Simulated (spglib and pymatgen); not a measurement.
# V12P7 in P-6

Space group P-6 (No. 174); a = 9.2755 Å, b = 9.2755 Å, c = 3.2176 Å, α = 90.00°, β = 90.00°, γ = 120.00°

```
atom  site  symmetry       x       y       z
----  ----  --------  ------  ------  ------
V       3j       m..  0.4656  0.1360  0.0000
V       3j       m..  0.1560  0.2005  0.0000
V       3k       m..  0.6539  0.0679  0.5000
V       3k       m..  0.1696  0.4636  0.5000
P       3k       m..  0.2252  0.0485  0.5000
P       3j       m..  0.1295  0.6258  0.0000
P       1f      -6..  0.6667  0.3333  0.5000
```

Task: List all atoms of the conventional cell.

Result: 19 atoms, in fractional coordinates:

```
atom       x       y       z
----  ------  ------  ------
V     0.4656  0.1360  0.0000
V     0.6704  0.5344  0.0000
V     0.8640  0.3296  0.0000
V     0.0445  0.8440  0.0000
V     0.1560  0.2005  0.0000
V     0.7995  0.9555  0.0000
V     0.4140  0.3461  0.5000
V     0.6539  0.0679  0.5000
V     0.9321  0.5860  0.5000
V     0.1696  0.4636  0.5000
V     0.2940  0.8304  0.5000
V     0.5364  0.7060  0.5000
P     0.2252  0.0485  0.5000
P     0.8233  0.7748  0.5000
P     0.9515  0.1767  0.5000
P     0.1295  0.6258  0.0000
P     0.3742  0.5037  0.0000
P     0.4963  0.8705  0.0000
P     0.6667  0.3333  0.5000
```

Coordinates from mp-684675 of the Materials Project (computed, not measured). Analysis: spglib and pymatgen, 0.01 Å.
